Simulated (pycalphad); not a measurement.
Source of the numbers: pycalphad with the COST 507 light-alloy database (1999); pressure 1 atm. These are 1990s assessments: newer ones move some temperatures and phases. Kinetics are ignored, which matters at the lower temperatures.

Al-2.369Mn-5.076Fe (wt.%): equilibrium cooling sequence

```
T (K)               phases above              phases below
------  ------------------------  ------------------------
1079.6                    liquid          AL13FE4 + liquid
980.7           AL13FE4 + liquid  AL13FE4 + AL6MN + liquid
927.5   AL13FE4 + AL6MN + liquid     AL13FE4 + AL6MN + fcc
577.6      AL13FE4 + AL6MN + fcc               AL6MN + fcc
```

Changes were sought between steps of 75 K, so a narrower field can be missed.

Database names, with the compositions (at.%) that they take in these runs: AL13FE4: Al 76 Fe 21 Mn 1-3; AL6MN: Al 86 Fe 7-10 Mn 5-7.
